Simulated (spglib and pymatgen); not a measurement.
# BaPb$_{2}$IF$_{5}$ structure problem

Consider the following.

```yaml
crystal:
  lattice:
    - [6.13021, 0.00000, 0.00000]
    - [0.00000, 6.13021, 0.00000]
    - [0.00000, 0.00000, 10.12016]
  atoms:
    - { symbol: Ba, position: [0.50000, 0.50000, 0.00000] }
    - { symbol: Ba, position: [0.00000, 0.00000, 0.00000] }
    - { symbol: Pb, position: [0.50000, 0.00000, 0.69355] }
    - { symbol: Pb, position: [0.00000, 0.50000, 0.30645] }
    - { symbol: Pb, position: [0.00000, 0.50000, 0.73563] }
    - { symbol: Pb, position: [0.50000, 0.00000, 0.26437] }
    - { symbol: I, position: [0.50000, 0.50000, 0.50000] }
    - { symbol: I, position: [0.00000, 0.00000, 0.50000] }
    - { symbol: F, position: [0.50000, 0.00000, 0.03537] }
    - { symbol: F, position: [0.00000, 0.50000, 0.96463] }
    - { symbol: F, position: [0.76398, 0.26398, 0.18016] }
    - { symbol: F, position: [0.23602, 0.26398, 0.18016] }
    - { symbol: F, position: [0.23602, 0.73602, 0.18016] }
    - { symbol: F, position: [0.76398, 0.73602, 0.18016] }
    - { symbol: F, position: [0.26398, 0.23602, 0.81984] }
    - { symbol: F, position: [0.73602, 0.23602, 0.81984] }
    - { symbol: F, position: [0.73602, 0.76398, 0.81984] }
    - { symbol: F, position: [0.26398, 0.76398, 0.81984] }
```

Q: Reduce this cell to its standard setting and name the space group.

A: Tetragonal, point group 4/mmm, Pearson symbol tP18; the primitive cell holds 18 atoms. Sites, in one of the equivalent choices of origin:

Space group P4/nmm, origin choice 1 (No. 129); a = b = 6.1302 Å, c = 10.1202 Å, α = β = γ = 90.00°

```tsv
atom	site	symmetry	x	y	z
Ba	2a	-4m2	0.0000	0.0000	0.0000
Pb	2c	4mm	0.0000	0.5000	0.3065
Pb	2c	4mm	0.5000	0.0000	0.2644
I	2b	-4m2	0.5000	0.5000	0.5000
F	2c	4mm	0.5000	0.0000	0.0354
F	8j	..m	0.2360	0.2640	0.1802
```

Coordinates from mp-554245 of the Materials Project (computed, not measured). Worked out with spglib and pymatgen to 0.01 Å.
